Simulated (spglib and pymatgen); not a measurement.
Space group Fd-3m, origin choice 1 (No. 227); a = 6.6817 Å, b = 6.6817 Å, c = 6.6817 Å, α = 90.00°, β = 90.00°, γ = 90.00°

| atom | site | symmetry | x | y | z |
|---|---|---|---|---|---|
| Ta | 8b | -43m | 0.5000 | 0.5000 | 0.5000 |
| Co | 16c | .-3m | 0.1250 | 0.1250 | 0.1250 |

In the conventional cell, repeated periodically, the Co atom at (0.1250, 0.1250, 0.1250) of the first cell is replaced by Sc; no atom relaxes.

**Question.** Give the symmetry of the changed crystal and its independent sites.

**Answer.** Trigonal, point group -3m (order 12, from 48), Pearson symbol hR24. Sites in one of the equivalent settings:

Space group R-3m, hexagonal axes (No. 166); a = b = 9.449 Å, c = 11.573 Å, α = β = 90.00°, γ = 120.00°

```csv
atom,site,symmetry,x,y,z
Ta,18h,.m,0.5000,0.5000,0.3750
Co,18h,.m,0.0833,0.1667,0.1667
Sc,3a,-3m,0.0000,0.0000,0.0000
Co,18g,.2,0.2500,0.2500,0.5000
Co,9e,.2/m,0.0000,0.5000,0.0000
Ta,6c,3m,0.0000,0.0000,0.3750
```

Structure: Materials Project mp-1799, relaxed with DFT. Worked out with spglib and pymatgen to 0.01 Å.
